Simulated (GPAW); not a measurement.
Computed results, one entry a study.

### How the form of the self-energy moves the gap of FeS2 (Marcasite)

The structure is orthorhombic, space group Pnnm (No. 58). The conventional cell has a = 4.440 Å, b = 5.390 Å, c = 3.370 Å, α = 90.00°, β = 90.00°, γ = 90.00°. Nearest to Fe lie 6 S at 2.21 to 2.24 Å. Nearest to S lie 3 Fe at 2.21 to 2.24 Å and 1 S at 2.25 Å. Farther neighbours and most contacts between anions are not listed.

```
Fe S
1.0
     4.44000    0.00000    0.00000
     0.00000    5.39000    0.00000
     0.00000    0.00000    3.37000
Fe S
2 4
Direct
  0.00000 0.00000 0.00000
  0.50000 0.50000 0.50000
  0.20300 0.37500 0.00000
  0.29700 0.87500 0.50000
  0.79700 0.62500 0.00000
  0.70300 0.12500 0.50000
```

- method: DFT, LDA, plane waves, PAW (and 1 further level or step)
- program: GPAW 26.7.0
- settings of one run: cutoff 600 eV, GPAW PAW setups 1.2.1 data release, 4×4×4 k-mesh, nbands 141
- cost: 3 runs, 20 min in all on 4 MPI ranks of Intel Xeon Platinum 8375C at 2.90GHz (Ice Lake), shared host (the runs of this entry)
- notes: The database entry behind the starting cell differs from later determinations by our own check (an axis about 0.6 % short against later determinations). This run has no spin polarisation, although Fe can carry a moment. The cell and positions come from the Crystallography Open Database and are kept as given unless a step says otherwise. Bands and cutoff are finite, so the gap is not at the basis limit. The miss can reach some tenths of an eV and take either sign; the mesh is an error of its own. The 4×4×4 mesh is coarse for this cell, which bears on the long-range parts of exchange and screening. The runs have no spin polarisation. For a closed low-spin shell that is the natural state; where a d or f shell is open it is a constraint, and the gap is then not the crystal’s own.
- G0W0, Godby-Needs plasmon pole: 1.253 eV
- G0W0 with rALDA vertex: 1.532 eV
- known limits: not at the basis limit; no spin polarisation; d states lean on the start; coarse k mesh

G0W0 with rALDA vertex: +0.278 eV against G0W0, Godby-Needs plasmon pole, at other bands or cutoff, so not like for like. With the rALDA kernel as a vertex the gap is 1.08 eV (in the polarisability), 1.48 eV (in the self-energy) and 1.32 eV (in both), against 1.25 eV without.

[Paths, hosts, dates, memory and timing lines, banners, echoed tables and standing remarks are left out of the program output.]

[Logs are printed without paths, hosts, clocks, repeated set-up lines and the standing remarks that a program may print on its own settings, such as how far it seeks lower states.]

[Runs of the session that timed out or met a known fault of the program may be left out.]

[Hosts, paths, dates, database ids (printed as entryN), source tags and the programs' standing remarks are cut or masked in the printed files.]
